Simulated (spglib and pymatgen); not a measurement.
Simulated powder pattern, Cu Kα, λ = 1.54184 Å (kinematic, ideal powder, no thermal factors, no anomalous dispersion; the 14 strongest lines at most, above 1 %, up to 2θ = 90°):

```
2θ (°)  I/Imax (%)
------  ----------
26.53           26
26.90          100
27.50           30
33.06          7.4
33.35           20
40.33           26
41.81           23
43.75           38
43.94           11
48.93          9.6
49.51           12
61.16          7.9
65.39          7.8
75.70          7.3
```

Problem. Pick the candidate that matches the pattern.
A) In4Te3, Pnnm (No. 58), a = 12.9743 Å, b = 16.0088 Å, c = 4.4725 Å, α = β = γ = 90.00°
B) In2Se3, P6₁ (No. 169), a = b = 7.2736 Å, c = 19.5425 Å, α = β = 90.00°, γ = 120.00°
C) In3Te4, R-3m, hexagonal axes (No. 166), a = b = 4.3406 Å, c = 41.5393 Å, α = β = 90.00°, γ = 120.00°
D) TePb, Pnma (No. 62), a = 13.9341 Å, b = 4.6567 Å, c = 4.5875 Å, α = β = γ = 90.00°

Solution. A, In4Te3, Pnnm (No. 58), a = 12.9743 Å, b = 16.0088 Å, c = 4.4725 Å, α = β = γ = 90.00°

Other candidates: TePb, DFT-relaxed, Materials Project mp-1079574; In3Te4, DFT-relaxed, Materials Project mp-541885; In2Se3, DFT-relaxed, Materials Project mp-612740.

The structure is the DFT-relaxed one (GGA, GGA+U or r2SCAN) of Materials Project entry mp-617281. Analysis: spglib and pymatgen, 0.01 Å.
